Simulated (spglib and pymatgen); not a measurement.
```cif
data_B2Pt4
_chemical_formula_sum 'B2 Pt4'
_space_group_name_H-M_alt 'P63/mmc'
_space_group_IT_number 194
_space_group_name_Hall '-P 6c 2c'
_cell_length_a 2.92831
_cell_length_b 2.92831
_cell_length_c 10.35722
_cell_angle_alpha 90.000
_cell_angle_beta 90.000
_cell_angle_gamma 120.000
loop_
_atom_site_label
_atom_site_type_symbol
_atom_site_symmetry_multiplicity
_atom_site_Wyckoff_symbol
_atom_site_fract_x
_atom_site_fract_y
_atom_site_fract_z
_atom_site_occupancy
B1 B 2 c 0.33333 0.66667 0.25000 1
Pt1 Pt 4 f 0.66667 0.33333 0.11621 1
```

How many optical modes are there at Γ, of which symmetry, and which show in IR and Raman spectra?

Point group 6/mmm, 6 atoms in the primitive cell, 18 modes. Γ = A1g + 2B1g + E1g + 2E2g + 2A2u + B2u + 2E1u + E2u. Acoustic: A2u + E1u. IR active: A2u + E1u. Raman active: A1g + E1g + 2E2g. Silent: 2B1g + B2u + E2u. (Labels as in phonopy's character tables, standard setting.)

State what symmetry allows for the dielectric, piezoelectric and elastic tensors.


- Point group = 6/mmm
- Centre of inversion = yes
- Chiral (Sohncke) group = no
- Spontaneous polarisation = forbidden
- Dielectric tensor = 2 independent; non-zero ε11, ε22, ε33
- Piezoelectric tensor = all zero
- Elastic tensor = 5 independent; non-zero C11, C12, C13, C22, C23, C33, C44, C55, C66

(Cartesian frame: a along x, b in the xy plane; Voigt indices.)

Structure: Materials Project mp-1077788, relaxed with DFT. Analysis: spglib and pymatgen, 0.01 Å.
